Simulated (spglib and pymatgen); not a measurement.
CoCu$_{2}$GeS$_{4}$: a form to analyse

This cell was written in a non-standard basis with a shifted origin.

```yaml
crystal:
  lattice:
    - [2.24864, 6.04865, -9.88760]
    - [0.39700, 10.89464, -4.53393]
    - [1.35213, 6.32188, -0.06446]
  atoms:
    - { symbol: Co, position: [0.85793, 0.76640, 0.75702] }
    - { symbol: Cu, position: [0.60793, 0.51640, 0.25702] }
    - { symbol: Cu, position: [0.10793, 0.01640, 0.25702] }
    - { symbol: Ge, position: [0.35793, 0.26640, 0.75702] }
    - { symbol: S, position: [0.73648, 0.38067, 0.02130] }
    - { symbol: S, position: [0.48656, 0.13777, 0.50710] }
    - { symbol: S, position: [0.97938, 0.64495, 0.50710] }
    - { symbol: S, position: [0.22930, 0.90221, 0.99258] }
```

Question: Reduce this cell to its standard setting and name the space group.

Answer: Tetragonal, point group -42m, Pearson symbol tI16; the primitive cell holds 8 atoms. Sites, in one of the equivalent choices of origin:

Space group I-42m (No. 121); a = b = 5.2713 Å, c = 10.5650 Å, α = β = γ = 90.00°

```tsv
atom	site	symmetry	x	y	z
Co	2a	-42m	0.0000	0.0000	0.0000
Cu	4d	-4..	0.0000	0.5000	0.2500
Ge	2b	-42m	0.0000	0.0000	0.5000
S	8i	..m	0.2464	0.2464	0.1250
```

Structure: Materials Project mp-6498, relaxed with DFT. By spglib and pymatgen, symprec 0.01 Å.
